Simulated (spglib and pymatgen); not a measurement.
## BaIrO3 structure problem

Space group C2/c (No. 15); a = 5.819 Å, b = 10.022 Å, c = 14.624 Å, α = γ = 90.00°, β = 91.89°

| atom | site | symmetry | x | y | z |
|---|---|---|---|---|---|
| Ba | 4e | 2 | 0.0000 | 0.0039 | 0.7500 |
| Ba | 8f | 1 | 0.0099 | 0.3333 | 0.0955 |
| Ir | 4a | -1 | 0.0000 | 0.0000 | 0.0000 |
| Ir | 8f | 1 | 0.0107 | 0.6648 | 0.1533 |
| O | 8f | 1 | 0.1998 | 0.0898 | 0.4068 |
| O | 8f | 1 | 0.0513 | 0.1509 | 0.5924 |
| O | 8f | 1 | 0.2830 | 0.0965 | 0.0529 |
| O | 4e | 2 | 0.0000 | 0.5147 | 0.2500 |
| O | 8f | 1 | 0.2786 | 0.2346 | 0.2416 |

**Question.** With the formal charges Ba +2, Ir +4, O -2, give the electrostatic site potentials and the Ewald energy per formula unit.

**Answer.** Ewald energy -172.61 eV per BaIrO3 (-16654 kJ/mol). Potentials: Ba (4e) -19.69 V, Ba (8f) -18.96 V, Ir (4a) -43.80 V, Ir (8f) -41.78 V, O (8f at 0.200, 0.090, 0.407) 23.05 V, O (8f at 0.051, 0.151, 0.592) 22.75 V, O (8f at 0.283, 0.097, 0.053) 23.44 V, O (4e) 22.55 V, O (8f at 0.279, 0.235, 0.242) 22.22 V (zero of potential: the cell average). This is the point-charge term alone, without repulsion, polarisation or covalency.

The structure is the DFT-relaxed one (GGA, GGA+U or r2SCAN) of Materials Project entry mp-4307. (spglib and pymatgen; tolerance 0.01 Å.)
